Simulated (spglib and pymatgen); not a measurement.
## La$_{3}$SiBr$_{3}$ in I4₁32

```cif
data_Br24La24Si8
_chemical_formula_sum 'La24 Si8 Br24'
_space_group_name_H-M_alt 'I4132'
_space_group_IT_number 214
_space_group_name_Hall 'I 4bd 2c 3'
_cell_length_a 12.25269
_cell_length_b 12.25269
_cell_length_c 12.25269
_cell_angle_alpha 90.000
_cell_angle_beta 90.000
_cell_angle_gamma 90.000
loop_
_atom_site_label
_atom_site_type_symbol
_atom_site_symmetry_multiplicity
_atom_site_Wyckoff_symbol
_atom_site_fract_x
_atom_site_fract_y
_atom_site_fract_z
_atom_site_occupancy
La1 La 24 g 0.11548 0.36548 0.12500 1
Si1 Si 8 a 0.12500 0.12500 0.12500 1
Br1 Br 24 h 0.11951 0.13049 0.62500 1
```

Task: How many optical modes are there at Γ, of which symmetry, and which show in IR and Raman spectra?

Result: Point group 432, 28 atoms in the primitive cell, 84 modes. Γ = 2A1 + 5A2 + 7E + 12T1 + 9T2. Acoustic: T1. IR active: 11T1. Raman active: 2A1 + 7E + 9T2. Silent: 5A2. (Labels as in phonopy's character tables, standard setting.)

Task: Which tensor components does the point group allow?

Result: 
| Item | Result |
|---|---|
| Point group | 432 |
| Centre of inversion | no |
| Chiral (Sohncke) group | yes |
| Spontaneous polarisation | forbidden |
| Dielectric tensor | 1 independent; non-zero ε11, ε22, ε33 |
| Piezoelectric tensor | all zero |
| Elastic tensor | 3 independent; non-zero C11, C12, C13, C22, C23, C33, C44, C55, C66 |

(Cartesian frame: a along x, b in the xy plane; Voigt indices.)

The structure is the DFT-relaxed one (GGA, GGA+U or r2SCAN) of Materials Project entry mp-29995. Analysis: spglib and pymatgen, 0.01 Å.
